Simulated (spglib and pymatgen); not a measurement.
**BaInCo4O7: one structure**

Space group P6₃mc (No. 186); a = b = 6.293 Å, c = 10.311 Å, α = β = 90.00°, γ = 120.00°

```
atom  site  symmetry       x       y       z
----  ----  --------  ------  ------  ------
Ba      2b       3m.  0.6667  0.3333  0.4953
In      2b       3m.  0.3333  0.6667  0.3751
Co      6c       .m.  0.3404  0.1702  0.1864
Co      2a       3m.  0.0000  0.0000  0.4390
O       6c       .m.  0.1680  0.3361  0.4991
O       2a       3m.  0.0000  0.0000  0.2482
O       6c       .m.  0.0012  0.5006  0.2541
```

Primitive lattice vectors (Å):
```
 6.2925   0.0000   0.0000
-3.1463   5.4495   0.0000
 0.0000   0.0000  10.3107
```

Q: Compute the reciprocal basis b1, b2, b3 (a_i·b_j = 2π δ_ij).

A: rows in 1/Å:
```
0.9985  0.5765  0.0000
0.0000  1.1530  0.0000
0.0000  0.0000  0.6094
```

Zone volume 0.7016 Å⁻³.

Q: Reduce the Γ-centred 4×4×3 Monkhorst–Pack mesh by symmetry and time reversal: how many points are left?

A: 8 of 48.

The structure is the DFT-relaxed one (GGA, GGA+U or r2SCAN) of Materials Project entry mp-22402. Worked out with spglib and pymatgen to 0.01 Å.
